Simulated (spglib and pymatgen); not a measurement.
An unreduced description of a crystal follows.

```yaml
crystal:
  lattice:
    - [8.86320, -10.13626, 7.39020]
    - [13.18963, -7.62032, 0.00000]
    - [-0.06914, 10.13626, -7.39020]
  atoms:
    - { symbol: Nb, position: [0.92339, 0.21483, 0.45146] }
    - { symbol: Nb, position: [0.22679, 0.34363, 0.59966] }
    - { symbol: Nb, position: [0.22859, 0.34203, 0.10166] }
    - { symbol: Nb, position: [0.92159, 0.21643, 0.94946] }
    - { symbol: O, position: [0.29289, 0.35073, 0.52176] }
    - { symbol: O, position: [0.12629, 0.35723, 0.65536] }
    - { symbol: O, position: [0.60859, 0.83503, 0.98166] }
    - { symbol: O, position: [0.46909, 0.97833, 0.34546] }
    - { symbol: O, position: [0.66299, 0.97493, 0.38906] }
    - { symbol: O, position: [0.02389, 0.20123, 0.39576] }
    - { symbol: O, position: [0.10719, 0.97103, 0.46686] }
    - { symbol: O, position: [0.04299, 0.58743, 0.58426] }
    - { symbol: O, position: [0.85729, 0.20773, 0.52936] }
    - { symbol: O, position: [0.40019, 0.10453, 0.61526] }
    - { symbol: O, position: [0.75629, 0.72953, 0.79266] }
    - { symbol: O, position: [0.75929, 0.11423, 0.48476] }
    - { symbol: O, position: [0.74999, 0.45393, 0.43586] }
    - { symbol: O, position: [0.88899, 0.19263, 0.75046] }
    - { symbol: O, position: [0.90159, 0.96843, 0.12416] }
    - { symbol: O, position: [0.16839, 0.34113, 0.88586] }
    - { symbol: O, position: [0.24859, 0.59003, 0.92696] }
    - { symbol: O, position: [0.39389, 0.82893, 0.25846] }
    - { symbol: O, position: [0.98179, 0.21733, 0.16526] }
    - { symbol: O, position: [0.54159, 0.72343, 0.06946] }
    - { symbol: O, position: [0.68109, 0.58013, 0.70566] }
    - { symbol: O, position: [0.26119, 0.36583, 0.30066] }
    - { symbol: O, position: [0.39089, 0.44423, 0.56636] }
    - { symbol: O, position: [0.48719, 0.58353, 0.66206] }
    - { symbol: P, position: [0.01419, 0.05783, 0.71186] }
    - { symbol: P, position: [0.86009, 0.49513, 0.55966] }
    - { symbol: P, position: [0.85459, 0.78193, 0.56026] }
    - { symbol: P, position: [0.29009, 0.06333, 0.49146] }
    - { symbol: P, position: [0.29559, 0.77653, 0.49086] }
    - { symbol: P, position: [0.13599, 0.50063, 0.33926] }
```

### Question
Reduce this cell to its standard setting and name the space group.

### Answer
Triclinic, point group -1, Pearson symbol aP34; the primitive cell holds 34 atoms. Sites, in one of the equivalent choices of origin:

Space group P-1 (No. 2); a = 8.794 Å, b = 8.797 Å, c = 8.925 Å, α = 90.11°, β = 118.99°, γ = 119.98°

```
atom  site  symmetry       x       y       z
----  ----  --------  ------  ------  ------
Nb      2i         1  0.2161  0.8580  0.0776
Nb      2i         1  0.2163  0.3598  0.5774
P       2i         1  0.0009  0.0332  0.7509
P       2i         1  0.2823  0.5314  0.2472
P       2i         1  0.7178  0.2475  0.2552
O       2i         1  0.2893  0.7069  0.2216
O       2i         1  0.1292  0.0006  0.9214
O       2i         1  0.1315  0.1356  0.4141
O       2i         1  0.1552  0.2051  0.7330
O       2i         1  0.1504  0.9393  0.2354
O       2i         1  0.4808  0.5600  0.2750
O       2i         1  0.0931  0.7268  0.5741
O       2i         1  0.0893  0.3668  0.0774
O       2i         1  0.7239  0.2174  0.0908
O       2i         1  0.5157  0.0829  0.2279
O       2i         1  0.2727  0.5024  0.4110
O       2i         1  0.7164  0.4201  0.2756
```

Structure: Materials Project mp-540332, relaxed with DFT. (spglib and pymatgen; tolerance 0.01 Å.)
